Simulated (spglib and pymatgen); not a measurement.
**GaTeI7: a form to analyse**

```
GaTeI7
1.0
    7.41531     0.00000     0.00000
    0.00000     7.27584     0.00000
   -3.82068     0.00000    16.08375
Ga Te I
2 2 14
Direct
  0.28680   0.51060   0.80780
  0.28680   0.48940   0.30780
  0.00170   0.91050   0.65380
  0.00170   0.08950   0.15380
  0.31600   0.16190   0.81930
  0.31600   0.83810   0.31930
  0.51160   0.66430   0.93120
  0.51160   0.33570   0.43120
  0.36640   0.62460   0.67220
  0.36640   0.37540   0.17220
  0.95750   0.62160   0.80960
  0.95750   0.37840   0.30960
  0.78780   0.66780   0.54290
  0.78780   0.33220   0.04290
  0.71570   0.12490   0.68030
  0.71570   0.87510   0.18030
  0.12280   0.11980   0.53890
  0.12280   0.88020   0.03890
```

**Question.** Give the reciprocal lattice vectors (with 2π) and the volume of the Brillouin zone.

**Answer.** rows in 1/Å:
```
0.8473  0.0000  0.2013
0.0000  0.8636  0.0000
0.0000  0.0000  0.3907
```

Zone volume 0.2859 Å⁻³.

**Question.** Reduce the Γ-centred 5×5×2 Monkhorst–Pack mesh by symmetry and time reversal: how many points are left?

**Answer.** 18 of 50.

Coordinates from mp-29541 of the Materials Project (computed, not measured). Worked out with spglib and pymatgen to 0.01 Å.
